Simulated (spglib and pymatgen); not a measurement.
**ZrCrMo in Imma**

Space group Imma (No. 74); a = 5.187 Å, b = 5.314 Å, c = 7.370 Å, α = 90.00°, β = 90.00°, γ = 90.00°

```tsv
atom	site	symmetry	x	y	z
Zr	4e	mm2	0.0000	0.2500	0.1230
Cr	4d	.2/m.	0.2500	0.2500	0.7500
Mo	4b	2/m..	0.0000	0.0000	0.5000
```

In the conventional cell, repeated periodically, the Mo atom at (0.0000, 0.0000, 0.5000) of the first cell is replaced by Sc; no atom relaxes.

Problem. Which space group has the crystal after this change?

Solution. Monoclinic, point group 2/m (order 4, from 8), Pearson symbol mP12. Sites in one of the equivalent settings:

Space group P2/m (No. 10); a = 5.314 Å, b = 5.187 Å, c = 7.370 Å, α = β = γ = 90.00°

| atom | site | symmetry | x | y | z |
|---|---|---|---|---|---|
| Zr | 2n | m | 0.2500 | 0.5000 | 0.3770 |
| Cr | 4o | 1 | 0.2500 | 0.2500 | 0.7500 |
| Sc | 1c | 2/m | 0.0000 | 0.0000 | 0.5000 |
| Mo | 1b | 2/m | 0.0000 | 0.5000 | 0.0000 |
| Zr | 2m | m | 0.2500 | 0.0000 | 0.1230 |
| Mo | 1e | 2/m | 0.5000 | 0.5000 | 0.0000 |
| Mo | 1g | 2/m | 0.5000 | 0.0000 | 0.5000 |

The structure is the DFT-relaxed one (GGA, GGA+U or r2SCAN) of Materials Project entry mp-1215269. By spglib and pymatgen, symprec 0.01 Å.
